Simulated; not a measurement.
Surface: alpha-Al2O3(0001), fully hydroxylated, (sqrt3 x sqrt3)R30 cell, 3 oxygen layers, lowest OH layer fixed; cell 8.3 x 8.3 Å at 120°; about 4 Å thick over its heavy atoms, 18 atoms held. Calculation: PBE-D3(BJ) (plane waves to 420 eV, PAW). Sampling: 1x1x1 k points. The slab states are spin-polarised. Results hold for this slab, coverage and mesh. Barriers come from a climbing-image nudged elastic band between relaxed ends, or a saddle search from its top (force threshold 0.05 eV/Å), without zero-point or thermal terms. The saddle order is not shown. The relaxed ends are local minima reached from one prepared geometry each.

Structure at the top of the path for: H abstracts the H of a surface OH group.

```
CELL_PARAMETERS angstrom
      7.16970     4.13943     0.00000
     -7.16970     4.13943     0.00000
      0.00000     0.00000    21.00000
ATOMIC_POSITIONS crystal
  O  0.20713 0.09757 0.29597
  O  0.22305 0.46077 0.29442
  O  0.55536 0.12826 0.29550
  O  0.21938 0.77382 0.28948
  O  0.56169 0.44535 0.29380
  O  0.90023 0.11825 0.29614
  O  0.53723 0.76739 0.29486
  O  0.87472 0.43537 0.29479
  O  0.87988 0.79218 0.29795
  Al 0.00028 0.34010 0.25289
  Al 0.33823 0.00657 0.25282
  Al 0.66278 0.66829 0.25192
  Al 0.99752 0.00211 0.23797
  Al 0.33082 0.66745 0.23522
  Al 0.66660 0.33550 0.23798
  O  0.10234 0.22846 0.19208
  O  0.10272 0.54088 0.19075
  O  0.43411 0.20690 0.19239
  O  0.12318 0.89522 0.19297
  O  0.45875 0.56505 0.19091
  O  0.79281 0.23188 0.19197
  O  0.43630 0.89712 0.19089
  O  0.76934 0.56597 0.19212
  O  0.76830 0.87505 0.19302
  Al 0.99758 0.66661 0.14736
  Al 0.33195 0.33338 0.14758
  Al 0.66635 0.00193 0.14790
  Al 0.99486 0.33020 0.13126
  Al 0.32881 0.99702 0.13122
  Al 0.66112 0.66363 0.13067
  O  0.23306 0.12421 0.08817
  O  0.22081 0.43602 0.09042
  O  0.55410 0.10368 0.09088
  O  0.20515 0.77738 0.08774
  O  0.53922 0.44281 0.08781
  O  0.87221 0.11037 0.08799
  O  0.56726 0.79207 0.08808
  O  0.89931 0.45803 0.08845
  O  0.88799 0.77123 0.09071
  H  0.30653 0.17830 0.05012
  H  0.22514 0.39561 0.04771
  H  0.55925 0.06454 0.04806
  H  0.27635 0.71219 0.08732
  H  0.61108 0.37823 0.08753
  H  0.94378 0.04553 0.08771
  H  0.64089 0.84768 0.05016
  H  0.97098 0.51180 0.05004
  H  0.89624 0.73586 0.04762
  H  0.16916 0.03130 0.33601
  H  0.28896 0.39037 0.29523
  H  0.62447 0.06209 0.30024
  H  0.25674 0.77159 0.35572
  H  0.61230 0.43766 0.33448
  H  0.96142 0.14904 0.33721
  H  0.47294 0.69840 0.33280
  H  0.94763 0.57098 0.29807
  H  0.84949 0.83941 0.33548
  H  0.29669 0.78401 0.39362
```

```
Item                                                                                                                   Result
----------------------------------------------------------------------------------------------------  -----------------------
Forward barrier                                                                                                       0.57 eV
Backward barrier                                                                                                      0.23 eV
Path length                                                                                                            5.79 Å
Band iterations                                                                                                            16
Movable images                                                                                                              5
Barrier without the D3 term at these geometries                                                                       0.56 eV
Highest plain CHGNet energy over the start along the first path, which was laid between the DFT ends                  0.11 eV
Cost of this run                                                                                      roughly 23 core-minutes
```

The cell's magnetic moment is 1.0 μB at the start and 1.0 μB at the end.
